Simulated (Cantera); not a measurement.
Predominance diagram of Li at 1850 K against the partial pressures of O2 and F2 (log10, bar). Standard-state values (1 bar) from the NASA 1993 polynomials, evaluated with Cantera. Candidates: Li(l), LiF(l), Li2O(l). Only these pure phases compete in this equilibrium. Not in the tables: the peroxide.

### Question
Which phase is stable at these pairs, and which metal-bearing vapour leads over it? (-8, -17); (-7, -3.1); (-6, -9.3); (0, -3.1); (-6, -1.5); (-9, -6.2); (-7, -9.3)

### Answer
```json
[
 {"log p(O2)": "-8", "log p(F2)": "-17", "phase": "LiF(l)", "chief vapour": "LiF", "log p (bar)": "-0.6"},
 {"log p(O2)": "-7", "log p(F2)": "-3.1", "phase": "LiF(l)", "chief vapour": "LiF", "log p (bar)": "-0.6"},
 {"log p(O2)": "-6", "log p(F2)": "-9.3", "phase": "LiF(l)", "chief vapour": "LiF", "log p (bar)": "-0.6"},
 {"log p(O2)": "0", "log p(F2)": "-3.1", "phase": "LiF(l)", "chief vapour": "LiF", "log p (bar)": "-0.6"},
 {"log p(O2)": "-6", "log p(F2)": "-1.5", "phase": "LiF(l)", "chief vapour": "LiF", "log p (bar)": "-0.6"},
 {"log p(O2)": "-9", "log p(F2)": "-6.2", "phase": "LiF(l)", "chief vapour": "LiF", "log p (bar)": "-0.6"},
 {"log p(O2)": "-7", "log p(F2)": "-9.3", "phase": "LiF(l)", "chief vapour": "LiF", "log p (bar)": "-0.6"}
]
```
